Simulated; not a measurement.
Potential energy curve for SMILES C#C (C2H2). The C1–H4 bond (C1 also carries C; H4 carries nothing else) is pulled apart rigidly from the PBE0/def2-TZVP optimised geometry.

Level of theory: SC NEVPT2 on CASSCF(10,10)/cc-pVTZ, frozen core.

The batch members p0 to p21 hold the bond at 0.80, 0.86, 0.91, 0.95, 0.99, 1.02, 1.06, 1.10, 1.13, 1.17, 1.24, 1.32, 1.45, 1.61, 1.76, 1.94, 2.12, 2.35, 2.61, 2.93, 3.22, 3.71 Å.

Input:

Input for the program:
```yaml
# input.yaml
basis:
  gaussian: { orbitals: cc-pvtz }
correlation:
  method: sc_nevpt2
  electrons: outside_noble_gas
  active_space:
    shells:
      - { l: s, shell: 2, species: C }
      - { l: p, shell: 2, species: C }
      - { l: s, shell: 1, species: H }
    window: { electrons: 10, orbitals: 10 }
scf:
  omitted_lower_state_checks: [cluster_reference, increment]
batch:
  members: [p0.yaml, p1.yaml, p2.yaml, p3.yaml, p4.yaml, p5.yaml, p6.yaml, p7.yaml, p8.yaml, p9.yaml, p10.yaml, p11.yaml, p12.yaml, p13.yaml, p14.yaml, p15.yaml, p16.yaml, p17.yaml, p18.yaml, p19.yaml, p20.yaml, p21.yaml]

# p11.yaml, one of the 22 members of this batch
crystal:
  periodic: [false, false, false]
  atoms:
    - { symbol: C, position_ang: [0.0, 0.0, 0.0] }
    - { symbol: C, position_ang: [-0.00039954, 0.0003843, -1.19702716] }
    - { symbol: H, position_ang: [-0.00040605, 0.00035827, -2.26174517] }
    - { symbol: H, position_ang: [0.0, 0.0, 1.32] }
total_charge: 0
magnetization:
  spin_polarized: false
```

Lines of the output on each member:

```
Member 1: Total energy: -2098.13384934 eV, -77.1049967970 hartree
Member 1: Checks for a lower state left out: starts, cluster_reference, orbital_swaps, neighbouring_geometries, increment
Member 0: Total energy: -2096.98250019 eV, -77.0626854962 hartree
Member 0: Checks for a lower state left out: starts, cluster_reference, orbital_swaps, neighbouring_geometries, increment
Member 2: Total energy: -2098.74813996 eV, -77.1275715609 hartree
Member 2: Checks for a lower state left out: starts, cluster_reference, orbital_swaps, neighbouring_geometries, increment
Member 3: Total energy: -2099.06778220 eV, -77.1393181966 hartree
Member 3: Checks for a lower state left out: starts, cluster_reference, orbital_swaps, neighbouring_geometries, increment
Member 4: Total energy: -2099.26711031 eV, -77.1466433695 hartree
Member 4: Checks for a lower state left out: starts, cluster_reference, orbital_swaps, neighbouring_geometries, increment
Member 5: Total energy: -2099.35200234 eV, -77.1497630941 hartree
Member 5: Checks for a lower state left out: starts, cluster_reference, orbital_swaps, neighbouring_geometries, increment
Member 6: Total energy: -2099.39487738 eV, -77.1513387226 hartree
Member 6: Checks for a lower state left out: starts, cluster_reference, orbital_swaps, neighbouring_geometries, increment
Member 7: Total energy: -2099.37216107 eV, -77.1505039138 hartree
Member 7: Checks for a lower state left out: starts, cluster_reference, orbital_swaps, neighbouring_geometries, increment
Member 8: Total energy: -2099.32033107 eV, -77.1485991965 hartree
Member 8: Checks for a lower state left out: starts, cluster_reference, orbital_swaps, neighbouring_geometries, increment
Member 9: Total energy: -2099.21392626 eV, -77.1446888917 hartree
Member 9: Checks for a lower state left out: starts, cluster_reference, orbital_swaps, neighbouring_geometries, increment
Member 10: Total energy: -2098.94999762 eV, -77.1349896930 hartree
Member 10: Checks for a lower state left out: starts, cluster_reference, orbital_swaps, neighbouring_geometries, increment
Member 11: Total energy: -2098.56863534 eV, -77.1209748878 hartree
Member 11: Checks for a lower state left out: starts, cluster_reference, orbital_swaps, neighbouring_geometries, increment
Member 12: Total energy: -2097.86070797 eV, -77.0949590370 hartree
Member 12: Checks for a lower state left out: starts, cluster_reference, orbital_swaps, neighbouring_geometries, increment
Member 13: Total energy: -2096.96830692 eV, -77.0621639030 hartree
Member 13: Checks for a lower state left out: starts, cluster_reference, orbital_swaps, neighbouring_geometries, increment
Member 14: Total energy: -2096.19474773 eV, -77.0337361272 hartree
Member 14: Checks for a lower state left out: starts, cluster_reference, orbital_swaps, neighbouring_geometries, increment
Member 15: Total energy: -2095.40312372 eV, -77.0046444815 hartree
Member 15: Checks for a lower state left out: starts, cluster_reference, orbital_swaps, neighbouring_geometries, increment
Member 16: Total energy: -2094.78178910 eV, -76.9818108554 hartree
Member 16: Checks for a lower state left out: starts, cluster_reference, orbital_swaps, neighbouring_geometries, increment
Member 17: Total energy: -2094.22893745 eV, -76.9614939318 hartree
Member 17: Checks for a lower state left out: starts, cluster_reference, orbital_swaps, neighbouring_geometries, increment
Member 18: Total energy: -2093.86425423 eV, -76.9480920708 hartree
Member 18: Checks for a lower state left out: starts, cluster_reference, orbital_swaps, neighbouring_geometries, increment
Member 19: Total energy: -2093.65426643 eV, -76.9403751616 hartree
Member 19: Checks for a lower state left out: starts, cluster_reference, orbital_swaps, neighbouring_geometries, increment
Member 20: Total energy: -2093.57787006 eV, -76.9375676468 hartree
Member 20: Checks for a lower state left out: starts, cluster_reference, orbital_swaps, neighbouring_geometries, increment
Member 21: Total energy: -2093.53704208 eV, -76.9360672461 hartree
Member 21: Checks for a lower state left out: starts, cluster_reference, orbital_swaps, increment
```
